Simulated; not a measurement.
# 2H-NbOSe monolayer in a perpendicular field, part 2 of 2

What dipole does a perpendicular field induce in the 2H-NbOSe monolayer? A positive field points along +c.

Plane-wave DFT, PBE-D3(BJ), built-in PAW (set soft_1); PAW set soft_1.

So far. Step 2 (Relaxation): The lattice constant a goes from 3.210 to 3.197 Å.

**3. Atoms held, field 0**

A sawtooth potential applies the field, turning back in the middle of the vacuum. With the dipole correction the typed value is the field outside the slab. The induced dipole is small, so the SCF threshold is tight.

The cell differs from the one that the last finished run ended in (c 37.159 → 20.834 Å).

Input file input.yaml:

```yaml
crystal:
  lattice:
    - [3.1969981879, 0.0, 0.0]
    - [-1.598499094, 2.7686816466, 0.0]
    - [0.0, 0.0, 20.8338084307]
  atoms:
    - { symbol: Se, position: [0.3333333333, 0.6666666667, 0.4319901486] }
    - { symbol: Nb, position: [0.0, 0.0, 0.5196289255], spin: 0.24 }
    - { symbol: O, position: [0.3333333333, 0.6666666667, 0.5680098514], spin: 0.08 }
magnetization:
  spin_polarized: true
kpoints:
  mp_grid: { grid: [18, 18, 1] }
  band_path:
    path: [[0, 0, 0], [0.5, 0, 0], [0.33333333, 0.33333333, 0], [0, 0, 0]]
    npoints: 16
hamiltonian:
  xc: pbe
  dispersion: d3bj
  pseudopotentials: { kind: paw, paw: { folder: soft_1 } }
scf:
  occupations: { method: fermi_dirac, width: 0.02585 }
  convergence: { dr2_threshold: 1.0e-10 }
efield:
  axis: 3
  dipole_correction: true
  ramp_position: 0.97
  ramp_width: 0.06
  amplitude: 0
output:
  dos: { projected: true, e_range: [-6, 5] }
  write_potential: true
  write_density: true
  volumetric_format: npy
  elf: true
```

Launch:

```bash
$ dft run input.yaml --threads 2 --pin off --max-ram 3072MiB --backend cpu --events-out ev --progress --plain --runs-dir out
```

Numbers of over 12 decimals in the logs are rounded to 6 here.

Output:

```text
[...]
Crystal: 3 atoms, lattice volume = 184.410 Å³
Basis set: ecut = 420 eV, 3633 PW (Γ)
Bands: 22, of which v1, the nominal top of the filled ones, is band 18 counted from 1 (17 counted from 0)
Symmetry: 6 space group operations
k-points: 37 of 324 (time reversal used)
[...]
Starting moments: Σ|m| = 0.32 μB on 2 of 3 sites
[...]
SCF iter   1: F=—  HF=-10589.616675 eV  |F-HF|=—  |Δ(HF+E_count)|=         —  Δρ=2.16e-2 (↑2.15e-2 ↓2.16e-2)  dr2=4.80e0  dr2_m=3.79e-3  M=0.370 μB ∫|m|=0.372 μB  β_m=1.00  ethr=3.10e-3  p=0.000 e·Å  D=1.63e-6 V/Å  ΔV_dip=-0.00 eV  dr2_dipole=7.34e-2  V_vac-E_F(+/−)=6.00/6.00 eV  ⟨swp⟩=10.0  Hψ=9366  notcnv=0
[...]
efield: sawtooth ramp at fractional position 0.9700 (set: `efield.ramp_position`, or a place that a band, a saddle search or an elastic batch's reference lends), width 0.0600; the density the first Hamiltonian is built on has a dipole p = 0.000 e·Å; the dipole correction subtracts the counter field D = 1.63e-6 V/Å, which shifts the + side's vacuum level by -0.00 eV against the − side's; the planar-averaged density in the ramp window peaks in size at 9.1e-6 e/Å³
[...]
SCF iter   2: F=—  HF=-10590.465326 eV  |F-HF|=—  |Δ(HF+E_count)|=   8.49e-1  Δρ=1.36e-2 (↑1.28e-2 ↓1.36e-2)  dr2=1.94e0  dr2_m=4.76e-3  M=0.532 μB ∫|m|=0.535 μB  β_m=0.51  ethr=3.10e-3  p=-0.002 e·Å  D=-1.94e-3 V/Å  ΔV_dip=0.04 eV  dr2_dipole=4.42e-2  V_vac-E_F(+/−)=5.62/5.58 eV  ⟨swp⟩=2.7  Hψ=3289  notcnv=0  defer=11
density mixer auto → msr1: a metal under ldos (density of states about μ 0.97 of a free-electron gas's, 12 screened modes)
SCF iter   3: F=—  HF=-10591.516146 eV  |F-HF|=—  |Δ(HF+E_count)|=    1.05e0  Δρ=5.56e-3 (↑5.56e-3 ↓5.43e-3)  dr2=1.32e-1  dr2_m=2.31e-3  M=0.663 μB ∫|m|=0.673 μB  β_m=0.70  ethr=3.10e-3  p=-0.003 e·Å  D=-2.60e-3 V/Å  ΔV_dip=0.05 eV  dr2_dipole=1.05e-3  V_vac-E_F(+/−)=5.19/5.13 eV  ⟨swp⟩=3.2  Hψ=3310  notcnv=0  defer=11
[...]
SCF iter  14: F=-10591.568182 eV  HF=-10591.568182 eV  |F-HF|=2.55e-10  |Δ(HF+E_count)|=   1.45e-9  Δρ=6.46e-8 (↑4.85e-8 ↓6.46e-8)  dr2=1.83e-11  dr2_m=1.94e-12  M=0.661 μB ∫|m|=0.674 μB  ethr=1.00e-12  p=-0.022 e·Å  D=-2.18e-2 V/Å  ΔV_dip=0.45 eV  dr2_dipole=2.68e-12  V_vac-E_F(+/−)=5.52/5.07 eV  ⟨swp⟩=3.0  Hψ=5522  notcnv=0
SCF 1 converged in 14 iterations: F = -10591.568182 eV  dr2 = 1.83e-11
[...]
NSCF: frozen V_eff on 49 k-points
efield: sawtooth ramp at fractional position 0.9700 (kept from the solve that this one continues, or follows in the run), width 0.0600; the density the first Hamiltonian is built on has a dipole p = -0.022 e·Å; the dipole correction subtracts the counter field D = -2.18e-2 V/Å, which shifts the + side's vacuum level by +0.45 eV against the − side's; the planar-averaged density in the ramp window peaks in size at 9.6e-6 e/Å³
SCF converged after 14 iterations
Magnetization: 0.6608 μB (17.8304 up, 17.1696 down)
Absolute magnetization: 0.6746 μB (∫|ρ↑−ρ↓|, with the PAW one-centre terms)
[...]
Per-site moments (μB) at R_I (Å): [(0.00300135, 1.070965), (0.243190, 0.867517), (0.078778, 0.867517)]
Free energy (F): -10591.568182 eV
[...]
Internal energy: -10591.561847 eV  (E = F + TS)
E sigma→0 (E₀):  -10591.565015 eV
Entropy (-TS):   -0.006335 eV (-2.112 meV/atom)
Fermi energy:    -0.737787 eV
Dipole field:    D = -0.021761 V/Å  (p = -0.022177 e·Å, saw-weighted, corrected)
Work function:   Φ+ = 5.5245 eV   Φ− = 5.0711 eV
Levels:          The Fermi level and band energies are counted from a zero that moves with the ramp; work functions are not
[...]
--- Band table (eV; the first three rows and the last of 74) ---
  k-point 0 ↑: bands = [... 14 lower, -3.6877, -1.6191, -1.6191, 0.0811, 2.2563, 2.2563, 2.4911, 2.4911]
  k-point 1 ↑: bands = [... 14 lower, -3.6529, -1.7608, -1.6617, 0.0497, 2.1252, 2.2693, 2.3518, 2.5124]
  k-point 2 ↑: bands = [... 14 lower, -3.5737, -2.1387, -1.7690, -0.1075, 1.8129, 2.2128, 2.2703, 2.6624]
  k-point 36 ↓: bands = [... 14 lower, -5.0085, -4.4024, -2.8280, -0.7124, 1.2232, 2.5828, 3.4725, 3.5786]
```

Wall time 30 s (2 threads of Arm Neoverse V2, shared host); peak memory 0.62 GiB.

This step gave:

- energy at zero smearing: -10591.5650 eV
- total moment: 0.6608 μB
- site moments: 0.003001, 0.2432, 0.07878 μB
- work function, upper face: 5.524 eV
- work function, lower face: 5.071 eV
- dipole along the normal: -0.02218 e·Å
- step between the vacuum levels: 0.4533 eV

Running mean over a fixed 2.7 Å (it still follows the layers) of the planar mean; the ramp of the sawtooth is left out. The electron's electrostatic potential energy less the Fermi level by z:

```csv
z (Å),electron's electrostatic potential energy less the Fermi level (eV)
3.0,5.07
3.5,5.07
4.0,5.07
4.5,5.07
5.0,5.07
5.5,5.06
6.0,5.02
6.5,4.84
7.0,4.01
7.5,2.47
8.0,0.842
8.5,-0.917
9.0,-3.22
9.5,-6.78
10.0,-9.38
10.5,-10.6
11.0,-10.4
11.5,-8.75
12.0,-5.48
12.5,-1.23
13.0,2.26
13.5,4.53
14.0,5.38
14.5,5.50
15.0,5.52
15.5,5.52
16.0,5.52
16.5,5.52
17.0,5.52
17.5,5.52
```

The density of states has structure finer than the step of the table below, so its rows give means over 0.2 eV, whole bins alone (the curve runs from -6 to 1.99 eV). Peaks (eV: height): total -5.86: 7.56, -5.01: 6.91, -4.84: 6.53, -2.14: 8.49, -2.06: 10.9, -0.46: 6.24, 0.04: 12.2; up -5.86: 5.42, -5.45: 2.62, -5.01: 5.08, -4.90: 2.91, -2.80: 2.38, -2.14: 6.74, -0.46: 6.24; down -5.67: 4.37, -4.84: 4.78, -4.76: 3.26, -4.40: 2.27, -2.06: 9.81, 0.04: 12.0.

Table of density of states by energy, zero at the Fermi level; means over each step; values in states/eV a cell:

```csv
energy (eV),total,up,down
-5.8,4.38,1.81,2.56
-5.6,3.14,1.24,1.89
-5.4,3.69,2.17,1.52
-5.2,4.04,1.95,2.09
-5.0,4.76,2.71,2.05
-4.8,4.53,1.73,2.81
-4.6,1.79,0.528,1.26
-4.4,1.67,0.874,0.799
-4.2,1.92,0.963,0.954
-4.0,1.57,0.633,0.934
-3.8,0.807,0.378,0.429
-3.6,0.855,0.436,0.420
-3.4,0.755,0.380,0.375
-3.2,0.754,0.385,0.369
-3.0,0.906,0.518,0.388
-2.8,1.87,0.933,0.935
-2.6,0.713,0.337,0.376
-2.4,1.97,1.27,0.705
-2.2,4.72,2.89,1.83
-2.0,3.44,0.860,2.58
-1.8,1.25,0.601,0.645
-1.6,1.28,0.681,0.604
-1.4,2.08,1.24,0.838
-1.2,1.70,0.644,1.05
-1.0,0.895,0.383,0.512
-0.8,0.378,0.0156,0.363
-0.6,0.996,0.960,0.0363
-0.4,2.78,2.78,0
-0.2,0.378,0.378,0
0.0,3.79,0.255,3.54
0.2,1.32,0.201,1.12
0.4,0.482,0.185,0.297
0.6,0.413,0.185,0.227
0.8,0.316,0.125,0.191
1.0,0.174,0,0.174
1.2,0.194,0,0.194
1.4,0.0110,0,0.0110
1.6,0.272,0.272,0
1.8,0.532,0.532,0
```

Projected DOS per atom over height of the atomic layer and energy from the Fermi level. Layers: Se Nb O from below.

Values in states/eV, 22 rows by 3 columns, each cell a mean:
```
0.09 0.50 0.02
0.01 0.09 0.01
0.01 0.11 0.05
0.02 0.22 0.10
0.04 0.39 0.13
0.16 1.64 0.37
0.20 1.30 0.35
0.12 0.33 0.06
0.58 0.62 0.03
1.01 0.66 0.09
0.85 0.40 0.13
2.73 0.74 0.84
0.70 0.21 0.21
0.90 0.26 0.27
0.46 0.14 0.13
0.47 0.11 0.22
0.62 0.12 0.76
0.37 0.19 1.16
0.55 0.78 2.12
0.73 1.18 2.46
0.85 0.99 1.45
0.51 1.44 2.33
```
Columns: height of the atomic layer (Å) from 9 to 11.8 (not evenly spaced); rows upwards: energy from the Fermi level (eV) from -5.96 to 1.96.

Projected DOS per atom, spin up over height of the atomic layer and energy from the Fermi level. Layers: Se Nb O from below.

Ten even steps from '0' (0.00 states/eV) to '9' (1.38 states/eV), each cell a mean:
```
030
000
000
000
000
010
192
010
120
320
210
922
200
311
100
100
202
104
115
249
346
147
```
Columns: height of the atomic layer (Å) from 9 to 11.8 (not evenly spaced); rows upwards: energy from the Fermi level (eV) from -5.96 to 1.96.

Projected DOS per atom, spin down over height of the atomic layer and energy from the Fermi level. Layers: Se Nb O from below.

Ten even steps from '0' (0.00 states/eV) to '9' (1.47 states/eV), each cell a mean:
```
000
000
000
000
010
092
000
000
220
310
310
922
200
200
100
100
203
003
239
237
224
258
```
Columns: height of the atomic layer (Å) from 9 to 11.8 (not evenly spaced); rows upwards: energy from the Fermi level (eV) from -5.96 to 1.96.

Deep bands are left out, so band numbers here count from the lowest band kept and differ from the log's. The electronic bands at the labelled points (eV, zero at the Fermi level; # counts the bands kept):

```csv
point,up #5,up #6,up #7,up #8,down #5,down #6,down #7,down #8
Γ,-0.88,-0.88,0.82,2.99,-0.66,-0.66,1.31,3.16
halfway,-2.30,-1.29,-0.25,2.08,-2.24,-1.13,0.24,2.31
M,-2.14,-1.26,-0.52,2.12,-2.05,-1.19,0.00,2.50
halfway,-2.65,-2.15,-0.37,1.81,-2.53,-2.06,0.16,2.23
K,-3.75,-2.18,-0.56,1.54,-3.66,-2.09,0.03,1.96
halfway,-2.46,-1.74,-0.32,2.04,-2.36,-1.61,0.17,2.31
Γ,-0.88,-0.88,0.82,2.99,-0.66,-0.66,1.31,3.16
```

Spin density in the ca plane at fractional y = 0.667, with atoms of Se and O within 0.2 Å of it.

Values in units of 1e-2 e/Å³, 5 rows by 16 columns, each cell a mean:
```
 0.0  0.0  0.0  0.0  0.0  0.1  0.3  5.9  2.1  0.2  0.0  0.0  0.0  0.0  0.0  0.0
 0.0  0.0  0.0  0.0  0.0  0.1  0.3  3.9  1.3  0.2  0.0  0.0  0.0  0.0  0.0  0.0
 0.0  0.0  0.0  0.0 -0.1  0.0  0.0  0.5  4.1  1.3  0.0  0.0  0.0  0.0  0.0  0.0
 0.0  0.0  0.0  0.0 -0.1 -0.1 -0.2  0.2  6.8  2.0  0.0  0.0  0.0  0.0  0.0  0.0
 0.0  0.0  0.0  0.0  0.0  0.1  0.3  2.4  1.1  0.4  0.0  0.0  0.0  0.0  0.0  0.0
```
Columns run along c (16.0 Å, from fractional 0.16 to 0.93 of the cell), rows up along a (3.2 Å). Atoms in or near the plane, at fractional coordinates: Se at (0.43, 0.33), O at (0.57, 0.33).

Electrostatic potential energy in the ca plane at fractional y = 0.667, with atoms of Se and O within 0.2 Å of it. With pseudopotentials it is smooth inside the atoms' cores, unlike the true potential.

Ten even steps from '0' (-21 eV) to '9' (5 eV), each cell a mean:
```
99999999999999999988876300368999999999999999
99999999999999999988876300368999999999999999
99999999999999999875566544578999999999999999
99999999999999998611115766423899999999999999
99999999999999998429922776000399999999999999
99999999999999998329922776000399999999999999
99999999999999998612214776312799999999999999
99999999999999999864456544578999999999999999
```
Columns run along c (16.0 Å, from fractional 0.09 to 0.86 of the cell; values clipped at the 3rd and 97th percentile), rows up along a (3.2 Å). Atoms in or near the plane, at fractional coordinates: Se at (0.43, 0.33), O at (0.57, 0.33).

Valence density in the ca plane at fractional y = 0.667, with atoms of Se and O within 0.2 Å of it. It is the smooth field of the valence electrons, not physical close to the nuclei.

Values in e/Å³, 5 rows by 16 columns, each cell a mean:
```
 0  0  0  0  0  0  0  1  0  0  0  0  0  0  0  0
 0  0  0  0  0  0  0  0  0  0  0  0  0  0  0  0
 0  0  0  0  0  6  3  0  3  1  0  0  0  0  0  0
 0  0  0  0  0 12  6  0  4  1  0  0  0  0  0  0
 0  0  0  0  0  1  1  0  1  0  0  0  0  0  0  0
```
Columns run along c (16.0 Å, from fractional 0.16 to 0.93 of the cell), rows up along a (3.2 Å). Atoms in or near the plane, at fractional coordinates: Se at (0.43, 0.33), O at (0.57, 0.33).

The work function of the upper face is 5.52 eV.

**4. Atoms held, field 0.1 V/Å**

Changes to input.yaml since step 3:

```diff
@@ -26,7 +26,6 @@
   dipole_correction: true
-  ramp_position: 0.97
-  ramp_width: 0.06
-  amplitude: 0
+  ramp_position: 0.9213
+  ramp_width: 0.1315
+  amplitude: 0.1
 output:
-  dos: { projected: true, e_range: [-6, 5] }
   write_potential: true
@@ -34,2 +33 @@
   volumetric_format: npy
-  elf: true
```

Output:

```text
[...]
Crystal: 3 atoms, lattice volume = 184.410 Å³
Basis set: ecut = 420 eV, 3633 PW (Γ)
Bands: 22, of which v1, the nominal top of the filled ones, is band 18 counted from 1 (17 counted from 0)
Symmetry: 6 space group operations
k-points: 37 of 324 (time reversal used)
[...]
Starting moments: Σ|m| = 0.32 μB on 2 of 3 sites
[...]
k-point 0 ↑: bands = [... 14 lower, -3.6935, -1.6162, -1.6162, 0.0894, 2.2612, 2.2612, 2.4923, 2.4923]
  k-point 1 ↑: bands = [... 14 lower, -3.6587, -1.7581, -1.6590, 0.0578, 2.1283, 2.2735, 2.3556, 2.5143]
  k-point 2 ↑: bands = [... 14 lower, -3.5791, -2.1370, -1.7667, -0.0998, 1.8115, 2.2156, 2.2810, 2.6658]
  k-point 36 ↓: bands = [... 14 lower, -5.0063, -4.3990, -2.8275, -0.7089, 1.2298, 2.5807, 3.4722, 3.5819]
[key lines of the parts left out:]
SCF converged after 14 iterations
Magnetization: 0.6606 μB (17.8303 up, 17.1697 down)
Free energy (F): -10591.567067 eV
Fermi energy:    -0.731278 eV
Dipole field:    D = -0.000127 V/Å  (p = -0.000130 e·Å, saw-weighted, corrected)
```

Run time: 34 s. Hardware: 2 threads; peak memory 0.62 GiB; 59 s of CPU time.

The dipole is -1.3e-4 e·Å, 0.0220 e·Å from its value without field.

**5. Single point, field -0.1 V/Å**

Changes to input.yaml since step 4:

```diff
@@ -28,3 +28,3 @@
   ramp_width: 0.1315
-  amplitude: 0.1
+  amplitude: -0.1
 output:
```

Output:

```text
[...]
Crystal: 3 atoms, lattice volume = 184.410 Å³
Basis set: ecut = 420 eV, 3633 PW (Γ)
Bands: 22, of which v1, the nominal top of the filled ones, is band 18 counted from 1 (17 counted from 0)
Symmetry: 6 space group operations
k-points: 37 of 324 (time reversal used)
[...]
Starting moments: Σ|m| = 0.32 μB on 2 of 3 sites
[...]
k-point 0 ↑: bands = [... 14 lower, -3.6709, -1.6109, -1.6109, 0.0838, 2.2624, 2.2624, 2.5011, 2.5011]
  k-point 1 ↑: bands = [... 14 lower, -3.6361, -1.7523, -1.6533, 0.0527, 2.1326, 2.2762, 2.3583, 2.5216]
  k-point 2 ↑: bands = [... 14 lower, -3.5573, -2.1293, -1.7602, -0.1042, 1.8249, 2.2210, 2.2696, 2.6701]
  k-point 36 ↓: bands = [... 14 lower, -4.9994, -4.3946, -2.8173, -0.7047, 1.2276, 2.5959, 3.4836, 3.5865]
[key lines of the parts left out:]
SCF converged after 14 iterations
Magnetization: 0.6610 μB (17.8305 up, 17.1695 down)
Free energy (F): -10591.571501 eV
Fermi energy:    -0.733248 eV
Dipole field:    D = -0.043375 V/Å  (p = -0.044204 e·Å, saw-weighted, corrected)
```

Wall time 28 s (2 threads); peak memory 0.63 GiB; 56 s of CPU time.

The dipole is -0.0442 e·Å, -0.0220 e·Å from its value without field.

**6. Response, atoms held**

This step: plane-wave DFT, PBE-D3(BJ), built-in PAW (set soft_1); response to a field along the normal, atoms held; PAW set soft_1.

The dipoles give the slope, and the difference of two potentials shows where the field is screened.

Numbers from this step:

```yaml
equivalent_conductor_thickness_p_eps_0ae: 4.505 Å
distance_between_the_outer_atoms: 2.834 Å
```

The dipole of the cell by applied field:

```csv
applied field (V/Å),dipole of the cell (e·Å)
-0.1000,-0.0442
0.0000,-0.0222
0.1000,-1.3e-4
```

The total moment stays at 0.661 μB for applied field from -0.1 to 0.1 V/Å.

Local field over the applied field, running mean. From the potentials at -0.1 and 0.1 V/Å; running mean over 2.5 Å. Local field over applied field against z:

```csv
z (Å),local field over applied field
4.05,1.000
4.34,0.999
4.77,0.998
5.06,0.995
5.50,0.988
5.79,0.977
6.08,0.958
6.51,0.903
6.80,0.842
7.09,0.761
7.52,0.617
7.81,0.514
8.25,0.355
8.54,0.252
8.83,0.166
9.26,0.0856
9.55,0.0613
9.84,0.0477
10.27,0.0419
10.56,0.0580
11.00,0.114
11.29,0.171
11.57,0.242
12.01,0.367
12.30,0.466
12.59,0.571
13.02,0.720
13.31,0.806
13.74,0.907
14.03,0.949
14.32,0.973
14.76,0.991
15.05,0.995
15.34,0.998
15.77,0.999
16.06,1.000
16.49,1.000
16.78,1.000
```

Electrons, planar mean, per unit field. The induced electron density by z:

```csv
z (Å),induced electron density (e/Å³ per V/Å)
4.5,4.6e-6
5.0,1.6e-5
5.5,5.3e-5
6.0,1.7e-4
6.5,4.8e-4
7.0,0.00126
7.5,0.00272
8.0,0.00360
8.5,0.00152
9.0,0.00106
9.5,7.1e-4
10.0,-0.00146
10.5,-2.2e-4
11.0,7.3e-4
11.5,-0.00192
12.0,-0.00177
12.5,-0.00366
13.0,-0.00208
13.5,-7.7e-4
14.0,-2.4e-4
14.5,-6.9e-5
15.0,-1.9e-5
15.5,-4.7e-6
16.0,-1.2e-6
16.5,-3.0e-7
```

By hand: between -0.1 and 0.1 V/Å the dipole changes by 0.04407 e·Å, a slope of 0.2204 e·Å²/V. A perfect conductor of thickness t has p = ε₀AEt, so t = 180.95 × 0.2204 / 8.851 = 4.51 Å (e/ε₀ = 180.95 V·Å, A in Å²).

The induced dipole is that of a conductor 4.51 Å thick.

**7. Results**

| Quantity | Value |
| --- | --- |
| gap without field | none |
| work function, upper face | 5.52 eV |
| step between the vacuum levels | 0.453 eV |
| equivalent conductor thickness, atoms held | 4.51 Å |

The induced dipole equals that of a perfect conductor 4.51 Å thick, while the outer atoms lie 2.83 Å apart. The two faces differ: the vacuum level above lies 0.45 eV higher than the one below. There is no gap over 0.03 eV, with or without the field. For an open d or f shell that can be the fault of a semilocal functional without a Hubbard term. The magnetic order is the one reached from the typed start; other orders were not compared. Spin-orbit coupling is left out.

[Logs are printed without paths, hosts, clocks, repeated set-up lines and the standing remarks that a program may print on its own settings, such as how far it seeks lower states.]

[Hosts, paths, dates, database ids (printed as entryN), source tags and the programs' standing remarks are cut or masked in the printed files.]

[Maps of the electrostatic potential energy from the program leave out the sawtooth potential of an applied field or a dipole correction, so their vacuum need not be flat; planar profiles and work functions include it.]
